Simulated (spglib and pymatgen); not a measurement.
# MnH₄(ClO)₂ in C2/m

Space group C2/m (No. 12); a = 7.6948 Å, b = 8.8507 Å, c = 3.7486 Å, α = γ = 90.00°, β = 102.31°

```tsv
atom	site	symmetry	x	y	z
Mn	2a	2/m	0.0000	0.0000	0.0000
H	8j	1	0.0895	0.3105	0.1499
Cl	4i	m	0.2385	0.0000	0.5915
O	4g	2	0.0000	0.2440	0.0000
```

Question: What layers does a cut along (001) meet, and what is the surface unit cell?

Answer: Surface mesh 5.864 Å × 5.864 Å, angle 98.0°, area 34.05 Å². The stacking repeats (up to a lateral shift) every 3.662 Å. Layers (atoms within 0.1 Å grouped), per mesh:

```csv
layer,height (Å),atoms,gap to next (Å)
1,0.00,Cl,0.67
2,0.67,Cl,0.95
3,1.62,H2,0.55
4,2.17,Mn O2,0.55
5,2.72,H2,0.95
```

The structure is the DFT-relaxed one (GGA, GGA+U or r2SCAN) of Materials Project entry mp-504548. (spglib and pymatgen; tolerance 0.01 Å.)
